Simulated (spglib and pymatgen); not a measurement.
# DySiNi structure problem

```yaml
crystal:
  lattice:
    - [6.85210, 0.00000, 0.00000]
    - [0.00000, 4.13959, 0.00000]
    - [0.00000, 0.00000, 7.10999]
  atoms:
    - { symbol: Dy, position: [0.49021, 0.25000, 0.20157] }
    - { symbol: Dy, position: [0.50979, 0.75000, 0.79843] }
    - { symbol: Dy, position: [0.00979, 0.75000, 0.70157] }
    - { symbol: Dy, position: [0.99021, 0.25000, 0.29843] }
    - { symbol: Si, position: [0.80817, 0.25000, 0.91093] }
    - { symbol: Si, position: [0.19183, 0.75000, 0.08907] }
    - { symbol: Si, position: [0.69183, 0.75000, 0.41093] }
    - { symbol: Si, position: [0.30817, 0.25000, 0.58907] }
    - { symbol: Ni, position: [0.68433, 0.25000, 0.58053] }
    - { symbol: Ni, position: [0.31567, 0.75000, 0.41947] }
    - { symbol: Ni, position: [0.81567, 0.75000, 0.08053] }
    - { symbol: Ni, position: [0.18433, 0.25000, 0.91947] }
```

Task: Write the same structure as an XYZ file.

Result: 
```xyz
12
Lattice="6.8521 0.0000 0.0000 0.0000 4.1396 0.0000 0.0000 0.0000 7.1100" Properties=species:S:1:pos:R:3 pbc="T T T"
Dy     3.3590     1.0349     1.4332
Dy     3.4931     3.1047     5.6768
Dy     0.0671     3.1047     4.9882
Dy     6.7850     1.0349     2.1218
Si     5.5377     1.0349     6.4767
Si     1.3144     3.1047     0.6333
Si     4.7405     3.1047     2.9217
Si     2.1116     1.0349     4.1883
Ni     4.6891     1.0349     4.1276
Ni     2.1630     3.1047     2.9824
Ni     5.5891     3.1047     0.5726
Ni     1.2630     1.0349     6.5374
```

Coordinates from mp-1212898 of the Materials Project (computed, not measured). (spglib and pymatgen; tolerance 0.01 Å.)
